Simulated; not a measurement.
# armchair SiC nanoribbon (N = 6, F edges): bands by functional and under strain, part 3 of 4

Wanted: the relaxed geometry and the bands of the armchair SiC nanoribbon (N = 6, F edges).

DFT PBE, plane waves, PAW; relaxation of a wire's period (the session's first sound run).

So far, band gap (eV): step 3 (bands of the perfect wire, PBE) 2.00; step 4 (another level of theory, level LDA, cutoff 420 eV, LDA PBE) 1.95; step 5 (levels at the same atoms, level PBEsol, cutoff 420 eV, PBEsol PBE) 1.97; step 6 (another level of theory, level r2SCAN, cutoff 500 eV, r2SCAN PBE) 2.25.

## Step 7: Levels at the same atoms, level HSE06, cutoff 420 eV

This step: DFT HSE06, plane waves, PAW; levels of a perfect wire at the PBE geometry.

The atoms stay at the PBE geometry and the functional changes. HSE06 mixes in a quarter of short-range exact exchange, which removes part of the self-interaction that closes gaps; it is dear, so the mesh is thinner and no path is run. Against the first PBE run of this kind, the mesh along the wire has 6 points against 15.

Contents of input.yaml:

```yaml
crystal:
  lattice:
    - [17.661, 0.0, 0.0]
    - [0.0, 7.0, 0.0]
    - [0.0, 0.0, 5.4833417852]
  atoms:
    - { symbol: Si, position: [0.286826946, 0.5, 0.005958195] }
    - { symbol: Si, position: [0.456984361, 0.5, 0.995825764] }
    - { symbol: Si, position: [0.629965512, 0.5, 0.998157228] }
    - { symbol: C, position: [0.284218983, 0.5, 0.326632306] }
    - { symbol: C, position: [0.456410675, 0.5, 0.3246225] }
    - { symbol: C, position: [0.630230949, 0.5, 0.326433032] }
    - { symbol: F, position: [0.795786825, 0.5, 0.391597122] }
    - { symbol: F, position: [0.213525953, 0.5, 0.431518732] }
    - { symbol: Si, position: [0.370021619, 0.5, 0.498157228] }
    - { symbol: Si, position: [0.54300277, 0.5, 0.495825764] }
    - { symbol: Si, position: [0.713160185, 0.5, 0.505958195] }
    - { symbol: C, position: [0.369756182, 0.5, 0.826433032] }
    - { symbol: C, position: [0.543576456, 0.5, 0.8246225] }
    - { symbol: C, position: [0.715768148, 0.5, 0.826632306] }
    - { symbol: F, position: [0.204200306, 0.5, 0.891597122] }
    - { symbol: F, position: [0.786461178, 0.5, 0.931518732] }
kpoints:
  mp_grid: { grid: [1, 1, 6] }
scf:
  occupations: { method: fermi_dirac, width: 0.05 }
hamiltonian:
  xc: hse06
```

Run with:

```console
$ dft run input.yaml --threads 4 --pin off --max-ram 16384MiB --backend cpu --events-out ev --progress --plain --runs-dir out
```

Numbers of over 12 decimals in the logs are rounded to 6 here.

What it wrote:

```text
exact exchange: scf.exx.singularity resolves to wigner_seitz, which cuts the screened interaction at the faces of the exchange supercell's Wigner-Seitz cell, so that each pair interacts once, at the shortest of its separations (the periodic images that this leaves out come, for a point-like exchange hole, to about 0.041 eV on a filled level). The cut falls within the interaction's reach, and what an exchange supercel [...]
[...]
Crystal: 16 atoms, lattice volume = 677.889 Å³
[...]
Fermi energy:    -1.144224 eV
[...]
--- Band table (eV) ---
  k-point 0: bands = [... 34 lower, -4.1860, -3.6284, -2.6884, -2.5605, 0.2588, 0.4696]
  k-point 1: bands = [... 34 lower, -4.1517, -4.0477, -3.0099, -2.6657, 0.7946, 0.8730]
  k-point 2: bands = [... 34 lower, -4.8369, -4.2519, -3.3996, -2.9289, 0.9530, 1.3136]
  k-point 3: bands = [... 34 lower, -4.7449, -4.7449, -3.2513, -3.2513, 1.2204, 1.2204]
  guard bands above this table: 14 of the run's 54 bands. The solve was not asked for them (output.publish_guard_bands: true or output.eigenvalues: true publishes all)
[key lines of the parts left out:]
Free energy (F): -8549.644449 eV
```

Wall time 82 s (4 threads of AMD EPYC 7R13 (Zen 3), shared host); peak memory 6.8 GiB; 5.2 min of CPU time.

The gap is 2.82 eV, against 2.00 eV under PBE at the relaxed period.

## Step 8: Side by side

Times are for 4 threads of AMD EPYC 7R13 (Zen 3), shared host. Results by setting:

| no. | level | band gap (eV) | time | memory (GiB) |
| --- | --- | --- | --- | --- |
| 1 | LDA | 1.951 | 28 s | 1.9 |
| 2 | PBEsol | 1.968 | 27 s | 1.8 |
| 3 | r2SCAN | 2.246 | 50 s | 3.1 |
| 4 | HSE06 | 2.819 | 82 s | 6.8 |

## Step 9: Strain along the wire, period over the relaxed period 1.1, k-mesh 1×1×10

This step: DFT PBE, plane waves, PAW; relaxation at a fixed period.

The period is set to 1.1 times the relaxed one and the atoms relax within it: strain changes bond lengths and angles, which shifts the bands against each other. Against the first PBE run of this kind, the mesh along the wire has 10 points against 15.

The cell differs from the one that the last finished run ended in (c 5.483 → 6.032 Å).

Changes to input.yaml since step 7:

```diff
@@ -4,3 +4,3 @@
     - [0.0, 7.0, 0.0]
-    - [0.0, 0.0, 5.4833417852]
+    - [0.0, 0.0, 6.0316759637]
   atoms:
@@ -23,3 +23,4 @@
 kpoints:
-  mp_grid: { grid: [1, 1, 6] }
+  mp_grid: { grid: [1, 1, 10] }
+  band_path: { path: ["Γ", Z], npoints: 50 }
 scf:
@@ -27,2 +28,7 @@
 hamiltonian:
-  xc: hse06
+  xc: pbe
+relax:
+  max_steps: 40
+  f_tol: 0.02
+output:
+  stress: true
```

What it wrote:

```text
Warning: output.stress: scf.convergence.dr2_threshold = 1e-7 eV (the SCF's general default) is looser than the 1.6e-9 eV advised for a printed stress (1e-10 eV for each atom of the cell: 16). What an SCF threshold leaves in a stress goes as its square root, and in the free energy as the threshold itself, and one threshold admits the most on a small cell: [figures from the program's tests cut] Every solve of this run  [...]
[...]
Crystal: 16 atoms, lattice volume = 745.678 Å³
Basis set: ecut = 420 eV, 14589 PW (Γ), exchange–correlation on 240×96×90 points (8 copies of the dense FFT grid, shifted against one another)
Bands: 54, of which v1, the nominal top of the filled ones, is band 38 counted from 1 (37 counted from 0)
Symmetry: 4 space group operations
[...]
k-points: 6 of 10 (time reversal used)
[...]
SCF iter   1: F=—  HF=-8545.267758 eV  |F-HF|=—  |Δ(HF+E_count)|=         —  Δρ=4.51e-3  dr2=2.44e-1  ethr=1.77e-3  ⟨swp⟩=8.7  Hψ=1815  notcnv=0  defer=5
[...]
SCF iter   7: F=-8545.229798 eV  HF=-8545.229797 eV  |F-HF|=9.89e-7  |Δ(HF+E_count)|=   2.43e-6  Δρ=1.28e-5  dr2=8.50e-7  ethr=1.32e-8  ⟨swp⟩=5.0  Hψ=1038  notcnv=0
SCF 1 converged in 7 iterations: F = -8545.229798 eV  dr2 = 8.50e-7
[...]
relax step   1: F+E_penalty+E_count = -8545.22979848 eV  Δ(F+E_penalty+E_count) = +0.000e0 eV  max|allowed force component| = 1.242e0 eV/Å  Δτ_max = 0.0000 Å  (7 SCF iters, dr2 threshold 1.00e-5 eV, accepted)
[...]
SCF iter   6: F=-8545.646043 eV  HF=-8545.646043 eV  |F-HF|=1.49e-7  |Δ(HF+E_count)|=   5.03e-5  Δρ=6.11e-5  dr2=1.61e-5  ethr=1.27e-7  ⟨swp⟩=3.0  Hψ=1238  notcnv=0
SCF 2 converged in 6 iterations: F = -8545.646043 eV  dr2 = 1.61e-5
relax step   2: F+E_penalty+E_count = -8545.64604338 eV  Δ(F+E_penalty+E_count) = -4.162e-1 eV  max|allowed force component| = 4.859e-1 eV/Å  Δτ_max = 0.1393 Å  (6 SCF iters, dr2 threshold 9.63e-5 eV, accepted)
SCF iter   1: F=—  HF=-8545.716981 eV  |F-HF|=—  |Δ(HF+E_count)|=         —  Δρ=6.84e-3  dr2=8.76e-2  ethr=1.31e-3  ⟨swp⟩=4.0  Hψ=793  notcnv=0  defer=38
[...]
SCF iter   6: F=-8545.707496 eV  HF=-8545.707496 eV  |F-HF|=8.91e-8  |Δ(HF+E_count)|=   3.63e-6  Δρ=2.17e-5  dr2=1.87e-6  ethr=1.94e-8  ⟨swp⟩=5.0  Hψ=1159  notcnv=0
SCF 3 converged in 6 iterations: F = -8545.707496 eV  dr2 = 1.87e-6
relax step   3: F+E_penalty+E_count = -8545.70749593 eV  Δ(F+E_penalty+E_count) = -6.145e-2 eV  max|allowed force component| = 1.288e-1 eV/Å  Δτ_max = 0.0657 Å  (6 SCF iters, dr2 threshold 1.48e-5 eV, accepted)
[...]
relax step   4: F+E_penalty+E_count = -8545.70916212 eV  Δ(F+E_penalty+E_count) = -1.666e-3 eV  max|allowed force component| = 4.327e-2 eV/Å  Δτ_max = 0.0087 Å  (5 SCF iters, dr2 threshold 1.17e-6 eV, accepted)
SCF iter   1: F=—  HF=-8545.709117 eV  |F-HF|=—  |Δ(HF+E_count)|=         —  Δρ=4.29e-4  dr2=4.42e-4  ethr=6.05e-6  ⟨swp⟩=2.7  Hψ=651  notcnv=0  defer=45
[...]
SCF iter   6: F=-8545.709352 eV  HF=-8545.709352 eV  |F-HF|=1.22e-8  |Δ(HF+E_count)|=   1.21e-8  Δρ=1.66e-6  dr2=2.50e-8  ethr=1.32e-10  ⟨swp⟩=5.0  Hψ=1153  notcnv=0
SCF 5 converged in 6 iterations: F = -8545.709352 eV  dr2 = 2.50e-8
relax step   5: F+E_penalty+E_count = -8545.70935231 eV  Δ(F+E_penalty+E_count) = -1.902e-4 eV  max|allowed force component| = 1.054e-2 eV/Å  Δτ_max = 0.0039 Å  (6 SCF iters, accepted)
[...]
the band table was solved once a step of the walk had ended and its energy, with any forces and stress, was formed, with the checks that follow a solve (2005 applications of the Hamiltonian). They found nothing against the state; the energy, forces and stress were not computed again (output.eigenvalues in the input reference)
[...]
SCF converged after 6 iterations
Free energy (F): -8545.709352 eV
[...]
Internal energy: -8545.709352 eV  (E = F + TS)
E sigma→0 (E₀):  -8545.709352 eV
Entropy (-TS):   -0.000001 eV (-0.000 meV/atom)
Fermi energy:    -1.406864 eV
[...]
--- Forces (eV/Å), atoms counted from 1 ---
  atom   1  Si     0.00926380     0.00000000    -0.01054066
  atom   2  Si    -0.00207827     0.00000000    -0.00098863
  atom   3  Si     0.00255742     0.00000000     0.00438509
  atom   4  C     -0.00452422     0.00000000    -0.00904622
  atom   5  C     -0.00556017     0.00000000     0.00204593
  atom   6  C     -0.00417536     0.00000000     0.00402446
  atom   7  F      0.00219850     0.00000000     0.00546449
  atom   8  F      0.00435228     0.00000000     0.00463908
  atom   9  Si    -0.00255742     0.00000000     0.00438509
  atom  10  Si     0.00207827     0.00000000    -0.00098863
  atom  11  Si    -0.00926380     0.00000000    -0.01054066
  atom  12  C      0.00417536     0.00000000     0.00402446
  atom  13  C      0.00556017     0.00000000     0.00204593
  atom  14  C      0.00452422     0.00000000    -0.00904622
  atom  15  F     -0.00219850     0.00000000     0.00546449
  atom  16  F     -0.00435228     0.00000000     0.00463908
  max |Σ_I F_I| component: 3.29e-5 eV/Å
--- Stress (GPa, compression-positive) ---
       -0.009878       0.000000       0.000000
        0.000000       0.271519       0.000000
        0.000000       0.000000      -8.944105
  P = ⅓ Tr σ = -2.8942 GPa (-28.942 kbar)
--- Band table (eV; the first three rows and the last of 6) ---
  k-point 0: bands = [... 34 lower, -3.4961, -3.4693, -2.4947, -2.1059, -0.7408, -0.4660, -0.4450, 0.0710, ... 12 higher]
  k-point 1: bands = [... 34 lower, -3.6163, -3.4709, -2.5897, -2.1438, -0.5658, -0.3369, -0.3185, 0.0943, ... 12 higher]
  k-point 2: bands = [... 34 lower, -3.9028, -3.5010, -2.7749, -2.2463, -0.1285, -0.0639, 0.0409, 0.0897, ... 12 higher]
  k-point 5: bands = [... 34 lower, -4.0953, -4.0953, -2.7143, -2.7143, -0.0472, -0.0472, 0.5803, 0.5803, ... 12 higher]
--- Relaxed structure (5 steps of the walk, 5 accepted, 0 SCFs on fresh bases) ---
  F+E_penalty+E_count = -8545.70935231 eV   max|allowed force component| = 1.054e-2 eV/Å
  atoms:
    - { symbol: Si, position: [0.294629, 0.5, 0.017107] }
    - { symbol: Si, position: [0.458305, 0.5, 0.997264] }
    - { symbol: Si, position: [0.627944, 0.5, 1.002728] }
    - { symbol: C, position: [0.290796, 0.5, 0.319918] }
    - { symbol: C, position: [0.456838, 0.5, 0.322964] }
    - { symbol: C, position: [0.627903, 0.5, 0.323877] }
    - { symbol: F, position: [0.789051, 0.5, 0.417444] }
    - { symbol: F, position: [0.217542, 0.5, 0.399443] }
    - { symbol: Si, position: [0.372043, 0.5, 0.502728] }
    - { symbol: Si, position: [0.541682, 0.5, 0.497264] }
    - { symbol: Si, position: [0.705358, 0.5, 0.517107] }
    - { symbol: C, position: [0.372084, 0.5, 0.823877] }
    - { symbol: C, position: [0.543149, 0.5, 0.822964] }
    - { symbol: C, position: [0.709191, 0.5, 0.819918] }
    - { symbol: F, position: [0.210937, 0.5, 0.917444] }
    - { symbol: F, position: [0.782446, 0.5, 0.899443] }
```

The job ended after 47 s (4 threads; peak memory 2.1 GiB; 3 min of CPU time).

Relaxation path:

| step | energy less that of the first step (eV) | largest force component (eV/Å) |
| --- | --- | --- |
| 1 | 0.0000 | 1.2416 |
| 2 | -0.4162 | 0.4859 |
| 3 | -0.4777 | 0.1288 |
| 4 | -0.4794 | 0.0433 |
| 5 | -0.4796 | 0.0105 |

Forces are held to the 4 operations that the run works with; a distortion that breaks them can't arise in this run.

The atoms that moved most (Å):

| atom | dx | dy | dz | length |
| --- | --- | --- | --- | --- |
| F8 | 0.071 | 0.000 | -0.193 | 0.206 |
| F16 | -0.071 | 0.000 | -0.193 | 0.206 |
| F15 | 0.119 | 0.000 | 0.156 | 0.196 |
| F7 | -0.119 | 0.000 | 0.156 | 0.196 |
| Si11 | -0.138 | 0.000 | 0.067 | 0.153 |
| Si1 | 0.138 | 0.000 | 0.067 | 0.153 |
| C4 | 0.116 | 0.000 | -0.041 | 0.123 |
| C14 | -0.116 | 0.000 | -0.041 | 0.123 |

The relaxed structure:

```xyz
16
Lattice="17.6610 0.0000 0.0000 0.0000 7.0000 0.0000 0.0000 0.0000 6.0317" Properties=species:S:1:pos:R:3
Si    5.2034    3.5000    0.1032
Si    8.0941    3.5000    6.0152
Si   11.0901    3.5000    6.0481
C     5.1358    3.5000    1.9296
C     8.0682    3.5000    1.9480
C    11.0894    3.5000    1.9535
F    13.9354    3.5000    2.5179
F     3.8420    3.5000    2.4093
Si    6.5707    3.5000    3.0323
Si    9.5666    3.5000    2.9993
Si   12.4573    3.5000    3.1190
C     6.5714    3.5000    4.9694
C     9.5926    3.5000    4.9639
C    12.5250    3.5000    4.9455
F     3.7254    3.5000    5.5337
F    13.8188    3.5000    5.4251
```

Numbers from this step:

| Item | Value |
| --- | --- |
| band gap | 1.365 eV |

Electronic bands along the path, in eV, zero at the Fermi level:

| point | band 35 | band 36 | band 37 | band 38 | band 39 | band 40 | band 41 | band 42 |
| --- | --- | --- | --- | --- | --- | --- | --- | --- |
| Γ | -2.09 | -2.06 | -1.09 | -0.70 | 0.67 | 0.94 | 0.96 | 1.48 |
| halfway | -2.66 | -2.14 | -1.44 | -0.91 | 1.42 | 1.51 | 1.51 | 1.66 |
| Z | -2.69 | -2.69 | -1.31 | -1.31 | 1.36 | 1.36 | 1.99 | 1.99 |

The gap is 1.37 eV, against 2.00 eV under PBE at the relaxed period.

## Step 10: Strain along the wire, period over the relaxed period 0.97, k-mesh 1×1×12

The period is set to 0.97 times the relaxed one and the atoms relax within it: strain changes bond lengths and angles, which shifts the bands against each other. Against the first PBE run of this kind, the mesh along the wire has 12 points against 15.

The cell differs from the one that the last finished run ended in (c 6.032 → 5.319 Å).

Changes to input.yaml since step 9:

```diff
@@ -4,3 +4,3 @@
     - [0.0, 7.0, 0.0]
-    - [0.0, 0.0, 6.0316759637]
+    - [0.0, 0.0, 5.3188415316]
   atoms:
@@ -23,3 +23,3 @@
 kpoints:
-  mp_grid: { grid: [1, 1, 10] }
+  mp_grid: { grid: [1, 1, 12] }
   band_path: { path: ["Γ", Z], npoints: 50 }
```

What it wrote:

```text
[...]
Crystal: 16 atoms, lattice volume = 657.552 Å³
Basis set: ecut = 420 eV, 12849 PW (Γ), exchange–correlation on 240×96×72 points (8 copies of the dense FFT grid, shifted against one another)
Bands: 54, of which v1, the nominal top of the filled ones, is band 38 counted from 1 (37 counted from 0)
Symmetry: 4 space group operations
[...]
- { symbol: Si, position: [0.369136, 0.500000, 0.494313] }
    - { symbol: Si, position: [0.543858, 0.500000, 0.492532] }
    - { symbol: Si, position: [0.716468, 0.500000, 0.501247] }
    - { symbol: C, position: [0.368052, 0.500000, 0.827429] }
    - { symbol: C, position: [0.543613, 0.500000, 0.825522] }
    - { symbol: C, position: [0.718026, 0.500000, 0.827981] }
    - { symbol: F, position: [0.200006, 0.500000, 0.891590] }
    - { symbol: F, position: [0.787958, 0.500000, 0.940132] }
[key lines of the parts left out:]
SCF converged after 5 iterations
Free energy (F): -8547.557486 eV
Fermi energy:    -0.748250 eV
P = ⅓ Tr σ = 1.2699 GPa (12.699 kbar)
```

Run time: 51 s. Hardware: 4 threads; peak memory 1.9 GiB; 3.3 min of CPU time.

Step by step:

| step | energy less that of the first step (eV) | largest force component (eV/Å) |
| --- | --- | --- |
| 1 | 0.0000 | 0.9926 |
| 2 | -0.0651 | 0.5006 |
| 3 | -0.0877 | 0.1026 |
| 4 | -0.0881 | 0.0927 |
| 5 | -0.0899 | 0.0280 |
| 6 | -0.0900 | 0.0115 |

Forces are held to the 4 operations that the run works with; a distortion that breaks them can't arise in this run.

The atoms that moved most (Å):

| atom | dx | dy | dz | length |
| --- | --- | --- | --- | --- |
| F15 | -0.074 | 0.000 | 0.000 | 0.074 |
| F7 | 0.074 | 0.000 | 0.000 | 0.074 |
| Si1 | -0.058 | 0.000 | -0.025 | 0.064 |
| Si11 | 0.058 | 0.000 | -0.025 | 0.064 |
| F16 | 0.026 | 0.000 | 0.046 | 0.053 |
| F8 | -0.026 | 0.000 | 0.046 | 0.053 |
| C14 | 0.040 | 0.000 | 0.007 | 0.041 |
| C4 | -0.040 | 0.000 | 0.007 | 0.041 |

The relaxed structure:

```xyz
16
Lattice="17.6610 0.0000 0.0000 0.0000 7.0000 0.0000 0.0000 0.0000 5.3188" Properties=species:S:1:pos:R:3
Si    5.0072    3.5000    0.0066
Si    8.0557    3.5000    5.2791
Si   11.1415    3.5000    5.2886
C     4.9797    3.5000    1.7445
C     8.0600    3.5000    1.7314
C    11.1606    3.5000    1.7415
F    14.1285    3.5000    2.0828
F     3.7447    3.5000    2.3410
Si    6.5193    3.5000    2.6292
Si    9.6051    3.5000    2.6197
Si   12.6535    3.5000    2.6661
C     6.5002    3.5000    4.4010
C     9.6008    3.5000    4.3908
C    12.6811    3.5000    4.4039
F     3.5323    3.5000    4.7422
F    13.9161    3.5000    5.0004
```

This step gave:

| Property | Result |
| --- | --- |
| band gap | 2.249 eV |

The gap is 2.25 eV, against 2.00 eV under PBE at the relaxed period.

(Part 3 of 4 ends here.)

[Logs are printed without paths, hosts, clocks, repeated set-up lines and the standing remarks that a program may print on its own settings, such as how far it seeks lower states.]

[Hosts, paths, dates, database ids (printed as entryN), source tags and the programs' standing remarks are cut or masked in the printed files.]
